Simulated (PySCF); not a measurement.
C₂H₆As, doublet (typed; the unrestricted solution is spin-contaminated), geometry from GFN2-xTB; TPSS/STO-3G (PySCF).

PySCF was given this input:
```python
from pyscf import gto, scf, dft

mol = gto.Mole()
mol.atom = '''
    C     1.431657   -0.266627    0.835625
    As    0.015498    0.119706   -0.485915
    C    -1.483067   -0.130453    0.776206
    H     1.314540   -1.270792    1.242075
    H     2.417162   -0.195106    0.381065
    H     1.385752    0.438154    1.665350
    H    -1.476670   -1.140389    1.185174
    H    -2.438314    0.031738    0.282082
    H    -1.405458    0.568558    1.608449
'''
mol.basis = 'sto-3g'
mol.charge = 0
mol.spin = 1
mol.verbose = 4
mol.symmetry = True
mol.build()

mf = dft.UKS(mol)
mf.xc = 'tpss'
mf.irrep_nelec = {'A1': (13, 12), 'A2': (1, 2), 'B1': (7, 7), 'B2': (5, 4)}
mf.kernel()
mf.analyze()
```

Problem. Predict the main parts of the log of this PySCF run.

Solution. 
```
PySCF version 2.14.0

[INPUT] verbose = 4
[INPUT] num. atoms = 9
[INPUT] num. electrons = 51
[INPUT] charge = 0
[INPUT] spin (= nelec alpha-beta = 2S) = 1
[INPUT] symmetry True subgroup None
[INPUT] Mole.unit = angstrom
[INPUT] Symbol           X                Y                Z      unit          X                Y                Z       unit  Magmom
[...]
nuclear repulsion = 179.767931168477
point group symmetry = C2v
symmetry origin: [-5.18748348e-07 -7.04015615e-07 -5.18748348e-07]
symmetry axis x: [ 0.99870338 -0.04665879  0.02035963]
symmetry axis y: [-0.04041487 -0.96987663 -0.24022067]
symmetry axis z: [-0.03095473 -0.23908636  0.97050477]
num. orbitals of irrep A1 = 15
num. orbitals of irrep A2 = 3
num. orbitals of irrep B1 = 10
num. orbitals of irrep B2 = 6
number of shells = 20
number of NR pGTOs = 102
number of NR cGTOs = 34
basis = sto-3g
ecp = {}

******** <class 'pyscf.dft.uks_symm.SymAdaptedUKS'> ********
method = SymAdaptedUKS
initial guess = minao
damping factor = 0
level_shift factor = 0
DIIS = <class 'pyscf.scf.diis.CDIIS'>
diis_start_cycle = 1
diis_space = 8
diis_damp = 0
SCF conv_tol = 1e-09
SCF conv_tol_grad = None
SCF max_cycles = 50
direct_scf = True
direct_scf_tol = 1e-13
number electrons alpha = 26  beta = 25
irrep_nelec {'A1': (13, 12), 'A2': (1, 2), 'B1': (7, 7), 'B2': (5, 4)}
XC library pyscf.dft.libxc version 7.1.2
    S. Lehtola, C. Steigemann, M. J. T. Oliveira, and M. A. L. Marques,  SoftwareX 7, 1–5 (2018)
XC functionals = tpss
    J. Tao, J. P. Perdew, V. N. Staroverov, and G. E. Scuseria,  Phys. Rev. Lett. 91, 146401 (2003)
    J. P. Perdew, J. Tao, V. N. Staroverov, and G. E. Scuseria,  J. Chem. Phys. 120, 6898 (2004)
    J. Tao, J. P. Perdew, V. N. Staroverov, and G. E. Scuseria,  Phys. Rev. Lett. 91, 146401 (2003)
    J. P. Perdew, J. Tao, V. N. Staroverov, and G. E. Scuseria,  J. Chem. Phys. 120, 6898 (2004)
radial grids:
    Treutler-Ahlrichs [JCP 102, 346 (1995); DOI:10.1063/1.469408] (M4) radial grids

becke partition: Becke, JCP 88, 2547 (1988); DOI:10.1063/1.454033
pruning grids: <function nwchem_prune>
grids dens level: 3
symmetrized grids: True
atomic radii adjust function: <function treutler_atomic_radii_adjust>
small_rho_cutoff = 0
Freeze 51 electrons in irreps ['A1', 'A2', 'B1', 'B2']
    0 free electrons in irreps
Set gradient conv threshold to 3.16228e-05
tot grids = 107512
init E= -2286.68423908646

cycle= 1 E= -2288.67450858704  delta_E= -1.99  |g|= 0.398  |ddm|= 3.27

cycle= 2 E= -2287.88553780828  delta_E= 0.789  |g|= 0.755  |ddm|=  3.2

cycle= 3 E= -2288.825281863  delta_E= -0.94  |g|= 0.195  |ddm|= 2.85

cycle= 4 E= -2288.85173900373  delta_E= -0.0265  |g|= 0.0771  |ddm|= 0.275

cycle= 5 E= -2288.8468552074  delta_E= 0.00488  |g|= 0.111  |ddm|= 0.497

cycle= 6 E= -2288.86181593635  delta_E= -0.015  |g|= 0.00834  |ddm|= 0.249

cycle= 7 E= -2288.86186321884  delta_E= -4.73e-05  |g|= 0.00495  |ddm|= 0.0307

cycle= 8 E= -2288.86188628208  delta_E= -2.31e-05  |g|= 0.00317  |ddm|= 0.0231

cycle= 9 E= -2288.86189826226  delta_E= -1.2e-05  |g|= 0.00168  |ddm|= 0.0139

cycle= 10 E= -2288.8619026867  delta_E= -4.42e-06  |g|= 0.000302  |ddm|= 0.00561

cycle= 11 E= -2288.86190283429  delta_E= -1.48e-07  |g|= 3.01e-05  |ddm|= 0.000775

cycle= 12 E= -2288.86190283579  delta_E= -1.51e-09  |g|= 9.73e-07  |ddm|= 8.95e-05

cycle= 13 E= -2288.86190283579  delta_E= 4.55e-12  |g|= 1.44e-07  |ddm|= 2.55e-06

Extra cycle  E= -2288.86190283579  delta_E= 2.73e-12  |g|= 9.24e-07  |ddm|= 2.97e-06
converged SCF energy = -2288.86190283579  <S^2> = 1.7522837  2S+1 = 2.8300415
**** SCF Summaries ****
Total Energy =                       -2288.861902835785713
Nuclear Repulsion Energy =             179.767931168476537
One-electron Energy =                -3563.795518587079641
Two-electron Energy =                 1095.165684582817448
Two-electron Coulomb Energy =         1192.102602902315539
DFT Exchange-Correlation Energy =      -96.936918319498147
Wave-function symmetry = B1
[...]
alpha MO #12 (A1 #7), energy= -0.620698096560677 occ= 1
alpha MO #13 (B1 #4), energy= -0.597235271219342 occ= 1
alpha MO #14 (A1 #8), energy= -0.383546221117133 occ= 1
alpha MO #15 (A1 #9), energy= -0.363883429200956 occ= 1
alpha MO #16 (B1 #5), energy= -0.357758062455939 occ= 1
alpha MO #17 (A2 #1), energy= -0.357107326102012 occ= 1
alpha MO #18 (B2 #3), energy= -0.352475561423812 occ= 1
alpha MO #19 (A1 #10), energy= -0.346099008355542 occ= 1
alpha MO #20 (B2 #4), energy= -0.330582635201353 occ= 1
alpha MO #21 (A1 #11), energy= -0.320859309160734 occ= 1
alpha MO #22 (B1 #6), energy= -0.317719977410524 occ= 1
alpha MO #23 (B1 #7), energy= -0.184655698726876 occ= 1
alpha MO #24 (A1 #12), energy= -0.114945513908398 occ= 1
alpha MO #25 (B2 #5), energy= -0.0387409240725993 occ= 1
alpha MO #26 (A1 #13), energy= 0.27235407804997 occ= 1
alpha MO #27 (A2 #2), energy= -0.320270751654447 occ= 0
alpha MO #28 (B1 #8), energy= 0.223468983289583 occ= 0
alpha MO #29 (A1 #14), energy= 0.422721679904305 occ= 0
alpha MO #30 (B2 #6), energy= 0.430628096161492 occ= 0
alpha MO #31 (A2 #3), energy= 0.43466323843886 occ= 0
alpha MO #32 (B1 #9), energy= 0.446323142955938 occ= 0
alpha MO #33 (A1 #15), energy= 0.453617238965098 occ= 0
alpha MO #34 (B1 #10), energy= 0.474391411645654 occ= 0
beta  MO #1 (A1 #1), energy= -419.711890726205 occ= 1
beta  MO #2 (A1 #2), energy= -51.2593158080806 occ= 1
beta  MO #3 (B1 #1), energy= -46.7995420008959 occ= 1
beta  MO #4 (B2 #1), energy= -46.7960148081578 occ= 1
beta  MO #5 (A1 #3), energy= -46.7876772009052 occ= 1
beta  MO #6 (A1 #4), energy= -9.75619195193129 occ= 1
beta  MO #7 (B1 #2), energy= -9.75609678243986 occ= 1
beta  MO #8 (A1 #5), energy= -5.94736622359173 occ= 1
beta  MO #9 (B1 #3), energy= -4.11278804874404 occ= 1
beta  MO #10 (B2 #2), energy= -4.10137038349069 occ= 1
beta  MO #11 (A1 #6), energy= -4.08139511309225 occ= 1
beta  MO #12 (A1 #7), energy= -0.626616274720527 occ= 1
beta  MO #13 (B1 #4), energy= -0.607931959485658 occ= 1
beta  MO #14 (B2 #3), energy= -0.375227609451218 occ= 1
beta  MO #15 (A2 #1), energy= -0.37346260081377 occ= 1
beta  MO #16 (A1 #8), energy= -0.36700550813329 occ= 1
beta  MO #17 (B1 #5), energy= -0.357363763626213 occ= 1
beta  MO #18 (A2 #2), energy= -0.350599331406959 occ= 1
beta  MO #19 (A1 #9), energy= -0.346589871005155 occ= 1
beta  MO #20 (B2 #4), energy= -0.335796401341737 occ= 1
beta  MO #21 (A1 #10), energy= -0.334491229032948 occ= 1
beta  MO #22 (A1 #11), energy= -0.3209882871162 occ= 1
beta  MO #23 (B1 #6), energy= -0.320320271509782 occ= 1
beta  MO #24 (B1 #7), energy= -0.167815292831384 occ= 1
beta  MO #25 (A1 #12), energy= -0.0825858617797621 occ= 1
beta  MO #26 (B2 #5), energy= 0.0562340244761044 occ= 0
beta  MO #27 (B1 #8), energy= 0.261598830629206 occ= 0
beta  MO #28 (A1 #13), energy= 0.35531673404219 occ= 0
beta  MO #29 (B2 #6), energy= 0.419939196029102 occ= 0
beta  MO #30 (A2 #3), energy= 0.420352272396967 occ= 0
beta  MO #31 (A1 #14), energy= 0.423311226626681 occ= 0
beta  MO #32 (B1 #9), energy= 0.446064502492625 occ= 0
beta  MO #33 (A1 #15), energy= 0.465937517629958 occ= 0
beta  MO #34 (B1 #10), energy= 0.486148728130614 occ= 0
 ** Mulliken pop alpha/beta on meta-lowdin orthogonal AOs **
 ** Mulliken pop       alpha | beta **
[...]
In total            26.00000 | 25.00000
 ** Mulliken atomic charges   ( Nelec_alpha | Nelec_beta ) **
charge of  0C =     -0.20660  (     3.11381      3.09279 )
charge of  1As =     -0.03637  (    17.23792     15.79845 )
charge of  2C =     -0.20660  (     3.11381      3.09279 )
charge of  3H =      0.09963  (     0.38814      0.51223 )
charge of  4H =      0.02552  (     0.49095      0.48353 )
charge of  5H =      0.09963  (     0.38814      0.51223 )
charge of  6H =      0.09963  (     0.38814      0.51223 )
charge of  7H =      0.02552  (     0.49095      0.48353 )
charge of  8H =      0.09963  (     0.38814      0.51223 )
Dipole moment(X, Y, Z, Debye): -0.09350, -0.72214,  2.93134
```
